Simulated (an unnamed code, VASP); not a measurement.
**Ta2NO2 (Ta2NO2 MXene, 1 layer): VASP beside the unnamed code**

Aim: how closely do two programs agree when they are given the same cell, functional and k mesh? Of the first pair: The structure shown is the start of the unnamed-code relaxation below; VASP solves that cell, so the two are compared at the walk's first step.

Program: the unnamed code. Level of theory: plane waves, with VASP 6.6.1 beside it; PBE. Results are calculated unless marked as measured.

### 1. Starting point

The cell holds 5 atoms: 2 O, 2 Ta and 1 N. Its edges and angles: a = 3.155 Å, b = 3.155 Å, c = 21.922 Å, α = 90.0°, β = 90.0°, γ = 120.0°. Vacuum lies along c.

### 2. The unnamed code: relaxation, PBE

The unnamed code runs on its default PAW (the set named soft_2) files.

The two programs are compared at the cell with which this relaxation starts, whose forces are those of its first step.

The input, input.yaml:

```yaml
crystal:
  lattice:
    - [3.15458, 0.0, 0.0]
    - [-1.57729, 2.7319464183, 0.0]
    - [0.0, 0.0, 21.9216887741]
  atoms:
    - { symbol: O, position: [0.3333333333, 0.6666666667, 0.3877438498] }
    - { symbol: Ta, position: [0.6666666667, 0.3333333333, 0.4432200121] }
    - { symbol: "N", position: [0.0, 0.0, 0.5] }
    - { symbol: Ta, position: [0.3333333333, 0.6666666667, 0.5567799879] }
    - { symbol: O, position: [0.6666666667, 0.3333333333, 0.6122561502] }
kpoints:
  mp_grid: { grid: [12, 12, 1] }
hamiltonian:
  xc: pbe
scf:
  occupations: { method: fermi_dirac, width: 0.05 }
  convergence: { dr2_threshold: 1.0e-08 }
efield:
  axis: 3
  dipole_correction: true
  ramp_position: 0.97
  ramp_width: 0.04
relax:
  f_tol: 0.01
  cell: { fix: [c, alpha, beta] }
output:
  write_potential: true
  write_density: true
  volumetric_format: npy
```

Launch:

```bash
$ dft run input.yaml --threads 4 --pin off --max-ram 8192MiB --backend cpu --events-out ev --progress --plain --runs-dir out
```

Numbers of over 12 decimals in the logs are rounded to 6 here.

The program printed:

```text
Warning: relax.cell: scf.convergence.dr2_threshold = 1e-8 eV is looser than the 5e-10 eV advised for a relaxation that steers and ends on the stress (1e-10 eV for each atom of the cell: 5). What an SCF threshold leaves in a stress goes as its square root, and in the free energy as the threshold itself, and one threshold admits the most on a small cell: [figures from the program's tests cut] Set scf.convergence.dr2_threshold to 5e-10 eV or tighter. The threshold is an SCF's pass mark: one that does not reach it within its budget of iterations ends unconverged, or closes short of it on a stop that the run arms, and scf.convergence.dr2_threshold's page says what that costs each kind of run
Engine: dft, aarch64-unknown-linux-gnu
Pseudopotentials: kind: paw
Pseudopotential: O, paw, valence charge 6, recommended cutoff 420 eV (normal), O.paw
Pseudopotential: Ta, paw, valence charge 13, recommended cutoff 420 eV (normal), Ta.paw
Pseudopotential: N, paw, valence charge 5, recommended cutoff 420 eV (normal), N.paw
Functional definition: PBE
  parameter kappa = 0.804
  parameter beta = 0.066725
  exchange = pbe_x(kappa = kappa, mu = beta*pi^2/3)
  correlation = pbe_c(beta = beta)
Crystal: 5 atoms, lattice volume = 188.924 Å³
Basis set: ecut = 420 eV, 3613 PW (Γ), exchange–correlation on 48×48×300 points (8 copies of the dense FFT grid, shifted against one another)
Bands: 27, of which v1, the nominal top of the filled ones, is band 22 counted from 1 (21 counted from 0)
Symmetry: 6 space group operations
k-points: 19 of 144 (time reversal used)
Non-local potential: O, projectors of the file, l = 0: 2, l = 1: 2, l = 2: 1
Non-local potential: Ta, projectors of the file, l = 0: 3, l = 1: 2, l = 2: 2, l = 3: 1
Non-local potential: N, projectors of the file, l = 0: 2, l = 1: 2, l = 2: 1
PAW form: soft (Blöchl's): semilocal exchange-correlation on the pseudo side does not see the compensation charge
PAW one-centre angular grid: O, 110 points (default); XC on 64 Gauss nodes
PAW one-centre angular grid: Ta, 590 points (default); XC on 64 Gauss nodes
PAW one-centre angular grid: N, 110 points (default); XC on 64 Gauss nodes
Initial density: superposition of atomic densities (neutral atoms: chi_scale 0, normalization atom), corrected by the library's trained network
Initial wavefunctions: pseudopotential atomic-orbital guess
Functional: x = pbe(κ = 0.804, μ = 0.219515), c = pbe(β = 0.066725)
SCF iter   1: F=—  HF=-21387.036927 eV  |F-HF|=—  |Δ(HF+E_count)|=         —  Δρ=2.92e-3  dr2=4.27e-2  ethr=1.77e-3  p=0.000 e·Å  D=3.18e-5 V/Å  ΔV_dip=-0.00 eV  dr2_dipole=1.13e-8  V_vac-E_F(+/−)=6.21/6.21 eV  ⟨swp⟩=9.4  Hψ=2979  notcnv=0
efield: sawtooth ramp at fractional position 0.9700 (set: `efield.ramp_position`, or a place that a band, a saddle search or an elastic batch's reference lends), width 0.0400; the density the first Hamiltonian is built on has a dipole p = 0.000 e·Å; the dipole correction subtracts the counter field D = 3.18e-5 V/Å, which shifts the + side's vacuum level by -0.00 eV against the − side's; the planar-averaged density in the ramp window peaks in size at 5.5e-6 e/Å³
preconditioner: auto → LDOS  [metal: Δε(μ)=0.040 eV  Ē_g=9.925 eV  σ=0.050 eV  W_gap=0.19  n_scr=14 (ndim 8)  ℏωp=14.0 eV  f_vac=0.660  D(μ)=1.67/eV (n_scr^D=8)  β→1.0]
SCF iter   2: F=—  HF=-21387.031960 eV  |F-HF|=—  |Δ(HF+E_count)|=   4.97e-3  Δρ=1.05e-3  dr2=3.91e-3  ethr=9.93e-5  p=0.000 e·Å  D=5.12e-5 V/Å  ΔV_dip=-0.00 eV  dr2_dipole=2.62e-7  V_vac-E_F(+/−)=5.89/5.89 eV  ⟨swp⟩=2.3  Hψ=991  notcnv=0  defer=5
SCF iter   3: F=—  HF=-21387.032284 eV  |F-HF|=—  |Δ(HF+E_count)|=   3.24e-4  Δρ=3.21e-4  dr2=3.28e-4  ethr=9.08e-6  p=-0.000 e·Å  D=-1.45e-5 V/Å  ΔV_dip=0.00 eV  dr2_dipole=2.49e-9  V_vac-E_F(+/−)=5.96/5.96 eV  ⟨swp⟩=3.2  Hψ=1143  notcnv=0  defer=5
SCF iter   4: F=—  HF=-21387.032251 eV  |F-HF|=—  |Δ(HF+E_count)|=   3.27e-5  Δρ=5.99e-5  dr2=5.50e-6  ethr=7.62e-7  p=0.000 e·Å  D=5.12e-6 V/Å  ΔV_dip=-0.00 eV  dr2_dipole=1.89e-11  V_vac-E_F(+/−)=5.95/5.95 eV  ⟨swp⟩=2.1  Hψ=856  notcnv=0  defer=5
SCF iter   5: F=—  HF=-21387.032120 eV  |F-HF|=—  |Δ(HF+E_count)|=   1.31e-4  Δρ=1.58e-5  dr2=5.73e-7  ethr=1.28e-8  p=-0.000 e·Å  D=-1.38e-6 V/Å  ΔV_dip=0.00 eV  dr2_dipole=1.12e-10  V_vac-E_F(+/−)=5.95/5.95 eV  ⟨swp⟩=3.1  Hψ=1176  notcnv=0  defer=5
SCF iter   6: F=—  HF=-21387.032120 eV  |F-HF|=—  |Δ(HF+E_count)|=   1.86e-8  Δρ=6.43e-6  dr2=5.90e-8  ethr=1.33e-9  p=0.000 e·Å  D=2.26e-6 V/Å  ΔV_dip=-0.00 eV  dr2_dipole=2.09e-11  V_vac-E_F(+/−)=5.94/5.94 eV  ⟨swp⟩=3.0  Hψ=1137  notcnv=0  defer=5
[...]
SCF iter   4: F=-21387.472551 eV  HF=-21387.472551 eV  |F-HF|=3.81e-8  |Δ(HF+E_count)|=   1.02e-7  Δρ=2.06e-6  dr2=5.88e-9  ethr=2.33e-11  p=0.000 e·Å  D=8.88e-7 V/Å  ΔV_dip=-0.00 eV  dr2_dipole=7.39e-14  V_vac-E_F(+/−)=5.21/5.21 eV  ⟨swp⟩=10.1  Hψ=4678  notcnv=0
SCF 4 converged in 4 iterations: F = -21387.472551 eV  dr2 = 5.88e-9
relax step   4: F+E_penalty+E_count = -21387.47255070 eV  Δ(F+E_penalty+E_count) = +1.053e-4 eV  max|allowed force component| = 3.415e-3 eV/Å  Δτ_max = 0.0019 Å  P = +0.000 GPa  Ω = 186.716 Å³  energy of the carried Pulay correction = +2.714e-3 eV  fix = [c, alpha, beta]  reactions: c +0.010 GPa  (4 SCF iters, accepted)
Initial wavefunctions: pseudopotential atomic-orbital guess (no wavefunctions were taken with the density)
iter 1 solved again at ethr=5.29e-7 eV; its pass at ethr=3.10e-3 eV (dr2=2.27e-4 eV) is discarded
SCF iter   1: F=—  HF=-21387.470087 eV  |F-HF|=—  |Δ(HF+E_count)|=         —  Δρ=5.34e-5  dr2=7.78e-7  ethr=5.29e-7  p=0.000 e·Å  D=8.88e-7 V/Å  ΔV_dip=-0.00 eV  dr2_dipole=1.64e-11  V_vac-E_F(+/−)=5.21/5.21 eV  ⟨swp⟩=4.1  Hψ=4547  notcnv=0
efield: sawtooth ramp at fractional position 0.9700 (set: `efield.ramp_position`, or a place that a band, a saddle search or an elastic batch's reference lends), width 0.0400; the density the first Hamiltonian is built on has a dipole p = 0.000 e·Å; the dipole correction subtracts the counter field D = 8.88e-7 V/Å, which shifts the + side's vacuum level by -0.00 eV against the − side's; the planar-averaged density in the ramp window peaks in size at 2.9e-6 e/Å³
SCF iter   2: F=—  HF=-21387.470021 eV  |F-HF|=—  |Δ(HF+E_count)|=   6.63e-5  Δρ=1.92e-5  dr2=4.39e-7  ethr=1.81e-9  p=0.000 e·Å  D=1.30e-6 V/Å  ΔV_dip=-0.00 eV  dr2_dipole=1.16e-11  V_vac-E_F(+/−)=5.21/5.21 eV  ⟨swp⟩=3.7  Hψ=1246  notcnv=0
SCF iter   3: F=—  HF=-21387.470021 eV  |F-HF|=—  |Δ(HF+E_count)|=   6.27e-8  Δρ=4.32e-6  dr2=1.83e-8  ethr=1.02e-9  p=0.000 e·Å  D=8.96e-7 V/Å  ΔV_dip=-0.00 eV  dr2_dipole=8.28e-15  V_vac-E_F(+/−)=5.21/5.21 eV  ⟨swp⟩=2.0  Hψ=775  notcnv=0
SCF iter   4: F=-21387.470021 eV  HF=-21387.470021 eV  |F-HF|=4.36e-9  |Δ(HF+E_count)|=   4.93e-8  Δρ=5.56e-7  dr2=4.86e-10  ethr=2.33e-11  p=0.000 e·Å  D=9.12e-7 V/Å  ΔV_dip=-0.00 eV  dr2_dipole=7.23e-15  V_vac-E_F(+/−)=5.21/5.21 eV  ⟨swp⟩=15.9  Hψ=4645  notcnv=0
SCF 5 converged in 4 iterations: F = -21387.470021 eV  dr2 = 4.86e-10
relax step   5: F+E_penalty+E_count = -21387.47002071 eV  Δ(F+E_penalty+E_count) = +2.530e-3 eV  max|allowed force component| = 3.556e-3 eV/Å  Δτ_max = 0.0000 Å  P = -0.025 GPa  Ω = 186.716 Å³  fix = [c, alpha, beta]  reactions: c -0.005 GPa  stress off target by 3.54e-2 GPa on what of the cell is left free  SCF on the basis re-selected at this cell (its energy is not comparable with the rows above)  (4 SCF iters)
basis re-selected at this cell: Δ(F+E_penalty+E_count) = +2.530e-3 eV, ΔP = -0.025 GPa vs the last step (what re-selecting the basis moved, of the pressure what is left beyond the Pulay correction that the steps carried, after the strain that the cell walked since its last selection, with what the two solves' SCF thresholds leave and, on support functions, any second-order correction that the steps lacked; it is no m [...]
WARN: The output density's exchange-correlation potential varies sharply where the density is thin. Do not read a vacuum level from v_tot or v_xc, or from such a field of the output density. On a cell that repeats whose density bears no net charge and no dipole along the vacuum's axis use v_es (v_loc + v_h of the components); under efield.dipole_correction with no amplitude use v_es + v_field, which holds any externa [...]
SCF converged after 4 iterations
Free energy (F): -21387.470021 eV
Harris-Foulkes:  -21387.470021 eV  (|F-HF|=4.36e-9)
Internal energy: -21387.454008 eV  (E = F + TS)
E sigma→0 (E₀):  -21387.462014 eV
Entropy (-TS):   -0.016013 eV (-3.203 meV/atom)
Fermi energy:    1.370998 eV
Dipole field:    D = 0.000001 V/Å  (p = 0.000001 e·Å, saw-weighted, corrected)
Work function:   Φ+ = 5.2126 eV   Φ− = 5.2126 eV
Levels:          The Fermi level and band energies are counted from a zero that moves with the ramp; work functions are not
--- Per-component energies (eV) ---
  E_band       = -880.541596
  E_kinetic    = 1215.649605
  E_local      = -42157.953623  (includes V_loc(G=0)·N_el)
  E_nonlocal   = 169.795989
  E_hartree    = 20441.473728
  E_xc         = -645.717608
  E_vxc        = -674.350162  (∫ρ·V_xc dr)
  E_paw        = -17236.718233  (= ΣΔE_a)
  E_vpaw       = -316.636647  (= ΣTr[D̂ρ^β])
  E_aug_tail   = 0.005344  (compensation charges beyond the density's cutoff)
  E_efield     = 0.000000  (sawtooth field / dipole correction)
  E_vefield    = -0.000010  (∫n·V_field dr)
  E_ewald      = 16826.010791
  E_smearing   = -0.016013  (= −TS)
  E_closure    = -0.000000  (closes the sum)
  Σ components = -21387.470021   (vs F -21387.470021, Δ=0.00e0)
--- Forces (eV/Å), atoms counted from 1 ---
  atom   1  O     -0.00000000     0.00000000     0.00269667
  atom   2  Ta     0.00000000     0.00000000    -0.00355621
  atom   3  N      0.00000000     0.00000000    -0.00000018
  atom   4  Ta     0.00000000    -0.00000000     0.00355510
  atom   5  O      0.00000000    -0.00000000    -0.00269547
  max |Σ_I F_I| component: 7.89e-8 eV/Å
--- Stress (GPa, compression-positive) ---
       -0.035446       0.000000       0.000000
        0.000000      -0.035446      -0.000000
        0.000000      -0.000000      -0.004672
  P = ⅓ Tr σ = -0.0252 GPa (-0.252 kbar)
--- Band table (eV; the first three rows and the last of 19) ---
  k-point 0: bands = [... 18 lower, -2.4812, -2.4812, 0.0973, 0.0973, 0.9645, 2.7382, 2.7382, 3.2823, ... 1 higher]
  k-point 1: bands = [... 18 lower, -2.7093, -2.4512, 0.1161, 0.3893, 1.0052, 2.8247, 2.8432, 3.3320, ... 1 higher]
  k-point 2: bands = [... 18 lower, -3.1066, -2.3669, -0.1739, 0.9873, 1.3646, 3.0072, 3.1398, 3.4992, ... 1 higher]
  k-point 18: bands = [... 18 lower, -3.4694, -3.4694, 1.4096, 1.4255, 1.4255, 3.8204, 3.9288, 3.9288, ... 1 higher]
--- Relaxed structure (4 steps of the walk, 4 accepted, 1 SCFs on fresh bases) ---
  F+E_penalty+E_count = -21387.47002071 eV   max|allowed force component| = 3.556e-3 eV/Å   (the final SCF, on the basis selected at the relaxed cell)
  cell:  # Å, volume = 186.7156 Å³
    - [3.136086, 0, 0]
    - [-1.568043, 2.715930, 0]
    - [0, 0, 21.9216887741]
  atoms:
    - { symbol: O, position: [0.333333, 0.666667, 0.396313] }
    - { symbol: Ta, position: [0.666667, 0.333333, 0.445658] }
    - { symbol: N, position: [0, 0, 0.500000] }
    - { symbol: Ta, position: [0.333333, 0.666667, 0.554342] }
    - { symbol: O, position: [0.666667, 0.333333, 0.603687] }
```

It took 9.1 s on 4 threads of Arm Neoverse V2, shared host; peak memory 0.51 GiB.

[end of part 1 of 2]

[Lines on the potential files, build, host, timing and source positions are cut from VASP's logs without a mark.]

[Logs are printed without paths, hosts, clocks, repeated set-up lines and the standing remarks that a program may print on its own settings, such as how far it seeks lower states.]

[Hosts, paths, dates, database ids (printed as entryN), source tags and the programs' standing remarks are cut or masked in the printed files.]

[VASP runs that did not converge can be left out without a line of their own.]
